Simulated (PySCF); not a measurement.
Cl2GeH, charge +1, multiplicity 1. Atoms are numbered in the order given.

```xyz
4

Cl     0.0000     1.7693     0.5473
Ge     0.0000     0.0000    -0.5174
Cl     0.0000    -1.7693     0.5473
H      0.0000     0.0000    -2.0524
```
Charge +1, spin multiplicity 1.

The structure is a stationary point at PBE-D3(BJ)/def2-TZVP. The spin state was assumed, not searched. The isomer is the one that the SMILES or the coordinates give; other isomers of the formula were not compared.

The numbers are results of PBE-D3(BJ)/def2-TZVP (PySCF), not measurements.

Frequencies are harmonic and unscaled.

```csv
mode,ν (cm⁻¹),IR (km/mol),moving atoms (share of kinetic energy)
1,148,4.8,"Cl 72 %, Ge 28 %"
2,427,0.2,H 90 %
3,464,13.6,"Cl 79 %, Ge 21 %"
4,521,72.9,"Cl 58 %, Ge 42 %"
5,646,25.6,H 98 %
6,2130,9.3,H 99 %
```
